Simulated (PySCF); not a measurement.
Calculation: CAM-B3LYP-D3(BJ)/def2-TZVP in PySCF. All species are isolated molecules in the gas phase. One relaxed conformer stands for a flexible species; it need not be the lowest. Delta-SCF ions had no search for a lower state. Excitations are Tamm–Dancoff values on a coarser integration grid. The basis has no diffuse functions, so Rydberg states are missing or too high.

Reference species (SMILES): `N#C/C=C(/O)C` (neutral, multiplicity 1).

```yaml
T1 excitation (TDA): 3.76 eV
vertical ionisation energy (Delta-SCF): 9.38 eV
```

Changed species: `O/C(C)=C\C#N`.

### Question
Predict the effect on the T1 excitation (TDA) and vertical ionisation energy (Delta-SCF).

### Answer
the T1 excitation (TDA) increases by 0.08 eV, to 3.84 eV; the vertical ionisation energy (Delta-SCF) rises by 0.16 eV, to 9.54 eV.
